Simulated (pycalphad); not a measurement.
Computed with pycalphad from the COST 507 light-alloy database (1999), at 1 atm. The data set is of 1999 and partly superseded. Phase fractions are per mole of atoms. Diffusion is slow at the low end, where real alloys seldom reach equilibrium.

Q: Give the equilibrium state of Ta-7.77Al (at.%) at 2750 K.

A: 
```
T = 2750.00 K, P = 101325 Pa, N = 1 mol of atoms
G = -217523 J/mol, H = 73385 J/mol, S = 105.78 J/(mol K)  (SER reference)
chemical potentials (J/mol): Ta -214486, Al -253563
phase             fraction      x(Ta)      x(Al)
BCC_A2              0.8100     0.9612     0.0388
LIQUID              0.1900     0.7565     0.2435
```

Q: Give the equilibrium state of Ta-7.77Al (at.%) at 1250 K.

A: 
```
T = 1250.00 K, P = 101325 Pa, N = 1 mol of atoms
G = -78171 J/mol, H = 20125 J/mol, S = 78.64 J/(mol K)  (SER reference)
chemical potentials (J/mol): Ta -74154, Al -125849
phase             fraction      x(Ta)      x(Al)
BCC_A2              0.7829     0.9750     0.0250
SIGMA               0.2171     0.7323     0.2677
```

Database names, with the compositions (at.%) that they take in these runs: SIGMA: Ta 73 Al 27. BCC_A2 is bcc.
